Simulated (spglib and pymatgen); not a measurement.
Space group F-43m (No. 216); a = b = c = 14.1308 Å, α = β = γ = 90.00°

```csv
atom,site,symmetry,x,y,z
Nd,16e,.3m,0.1537,0.1537,0.1537
Nd,24f,2.mm,0.0000,0.0000,0.3119
Nd,24g,2.mm,0.2500,0.2500,0.5628
Mg,16e,.3m,0.9214,0.9214,0.9214
Rh,16e,.3m,0.3582,0.3582,0.3582
```

Task: Compute the powder pattern for Cu Kα radiation (λ = 1.54184 Å).

Result: Simulated powder pattern, Cu Kα, λ = 1.54184 Å (kinematic, ideal powder, no thermal factors, no anomalous dispersion; the 30 strongest lines at most, above 1 %, up to 2θ = 90°):

```tsv
2θ (°)	I/Imax (%)	hkl
10.84	23	(111)
12.53	7.3	(200)
20.85	3.5	(311)
27.51	41	(331)
28.24	3.7	(420)
31.00	53	(422)
32.94	100	(511)+(333)
35.95	34	(440)
37.66	5.9	(531)
38.21	5.1	(600)+(442)
40.37	2.5	(620)
41.92	4.8	(533)
44.42	2.8	(444)
45.86	10	(551)+(711)
46.33	6.6	(640)
49.55	11	(553)+(731)
51.76	2.7	(800)
53.05	13	(733)
53.47	3.4	(644)+(820)
55.15	50	(660)+(822)
56.39	15	(555)+(751)
62.72	3.3	(931)
65.75	11	(933)+(755)
67.61	9.5	(10 2 0)+(862)
68.71	13	(951)+(773)
71.97	3.7	(10 4 0)+(864)
80.06	8.0	(973)+(11 3 3)
81.79	9.4	(884)+(12 0 0)
82.82	16	(11 5 1)+(777)
84.54	16	(10 6 4)+(12 2 2)
```

Coordinates from mp-1210030 of the Materials Project (computed, not measured). Analysis: spglib and pymatgen, 0.01 Å.
